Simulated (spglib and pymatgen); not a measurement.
SrSiO3 in P-1

Space group P-1 (No. 2); a = 6.945 Å, b = 6.955 Å, c = 9.713 Å, α = 69.57°, β = 83.49°, γ = 75.56°

```csv
atom,site,symmetry,x,y,z
Sr,2i,1,0.5848,0.2291,0.6513
Sr,2i,1,0.0790,0.4109,0.3381
Sr,2i,1,0.2407,0.2522,0.9976
Si,2i,1,0.0432,0.0190,0.7051
Si,2i,1,0.7311,0.2294,0.0207
Si,2i,1,0.6157,0.3352,0.2924
O,2i,1,0.0335,0.7403,0.3941
O,2i,1,0.1373,0.1004,0.2607
O,2i,1,0.8631,0.0053,0.1374
O,2i,1,0.1335,0.6039,0.0559
O,2i,1,0.3829,0.8378,0.0829
O,2i,1,0.5606,0.3125,0.1379
O,2i,1,0.2730,0.4764,0.7375
O,2i,1,0.7670,0.1047,0.3768
O,2i,1,0.4264,0.3698,0.3997
```

How many optical modes are there at Γ, of which symmetry, and which show in IR and Raman spectra?

Point group -1, 30 atoms in the primitive cell, 90 modes. Γ = 45Ag + 45Au. Acoustic: 3Au. IR active: 42Au. Raman active: 45Ag. Silent: none. (Labels as in phonopy's character tables, standard setting.)

The structure is the DFT-relaxed one (GGA, GGA+U or r2SCAN) of Materials Project entry mp-18313. Analysis: spglib and pymatgen, 0.01 Å.
